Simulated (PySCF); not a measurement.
Gas-phase reaction: SbH3 + 3 CH3C(CH3)2CH3 ⇌ Sb(CH3)3 + 3 C4H10 (n-butane)

Energies from PySCF (xtb for GFN2), thermal terms from the rigid-rotor harmonic-oscillator model, ideal gas at 1 bar. S°(298 K) at PBE0/def2-TZVP differs from the NASA 1993 table for C4H10 (n-butane) (-9 J/mol/K); whether the harmonic model or the table's entry is off was not settled. † marks an energy on the PBE0/def2-TZVP geometry and frequencies; other levels use their own. CCSD(T) freezes the core. All species are closed-shell singlets. Sb: scalar-relativistic def2 core potential, no spin-orbit coupling. CCSD(T) isn't extrapolated to the basis-set limit. The harmonic model lacks anharmonicity and excited electronic states, which grow with temperature; levels with a mode under 35 cm⁻¹ are left out. Internal rotation in CH3C(CH3)2CH3, C4H10 (n-butane) is treated as a harmonic vibration of one conformer, which makes the entropy rough. Soft modes under 120 cm⁻¹ make the harmonic entropy rough for Sb(CH3)3.

| level | ΔE electronic, kJ | ΔH°(298 K), kJ | ΔS°(298 K), J/K | ΔG°(2500 K), kJ |
|---|---|---|---|---|
| BLYP/def2-TZVP† | -61 | -37 | 110 | -291 |
| CCSD(T)/def2-SVP† | 41 | 65 | 110 | -189 |
| GFN2-xTB | 65 | 90 | 106 | -151 |
| PBE/def2-TZVP† | -40 | -17 | 110 | -270 |
| PBE0/def2-SVP† | -6 | 18 | 110 | -236 |
| PBE0/def2-TZVP | -32 | -9 | 110 | -262 |
| r2SCAN/def2-TZVP† | -21 | 2 | 110 | -251 |
| LDA/def2-TZVP† | 20 | 44 | 110 | -210 |
| ωB97X-V/def2-TZVP† | -11 | 13 | 110 | -241 |
ΔH° is lowest at BLYP/def2-TZVP† and highest at GFN2-xTB. No reference value is set beside these.
